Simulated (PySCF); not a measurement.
Gas-phase reaction: 2 SnH3Cl → SnH2Cl2 + SnH2 + 2 H

Energies from PySCF (xtb for GFN2), thermal terms from the rigid-rotor harmonic-oscillator model, ideal gas at 1 bar. † marks an energy on the PBE0/def2-TZVP geometry and frequencies; other levels use their own. MP2 and CCSD(T) freeze the core. Open shells (unrestricted): H (multiplicity 2); the rest are closed-shell singlets. GFN2 has no spin-polarisation term. Sn: scalar-relativistic def2 core potential, no spin-orbit coupling. SnH3Cl, SnH2Cl2, SnH2: computed as isolated molecules; such fragments, hydroxides, amides, oligomers or adducts are transient or little studied in the gas. MP2 isn't extrapolated to the basis-set limit; its ΔH°(298 K) is 484.1 kJ in def2-SVP and 498.3 kJ in def2-TZVPP. CCSD(T) isn't extrapolated to the basis-set limit; its ΔH°(298 K) is 496.8 kJ in def2-SVP and 522.2 kJ in def2-TZVPP. The harmonic model lacks anharmonicity and excited electronic states, which grow with temperature; levels with a mode under 35 cm⁻¹ are left out. Soft modes under 120 cm⁻¹ make the harmonic entropy rough for SnH2Cl2.

```csv
level,"ΔE electronic, kJ","ΔH°(298 K), kJ","ΔS°(298 K), J/K","ΔG°(1400 K), kJ"
CCSD(T)/def2-SVP†,529,497,221,170
CCSD(T)/def2-TZVPP†,554,522,221,195
GFN2-xTB,517,486,224,156
MP2/def2-SVP†,516,484,221,157
MP2/def2-TZVPP†,530,498,221,171
PBE/def2-SVP,518,488,221,162
PBE/def2-TZVP†,524,492,221,165
LDA/def2-TZVP†,599,567,221,240
ωB97M-V/def2-TZVP†,552,520,221,192
ωB97X-V/def2-TZVP†,559,527,221,199
```
ΔH° is lowest at MP2/def2-SVP† and highest at LDA/def2-TZVP†. No reference value is set beside these.
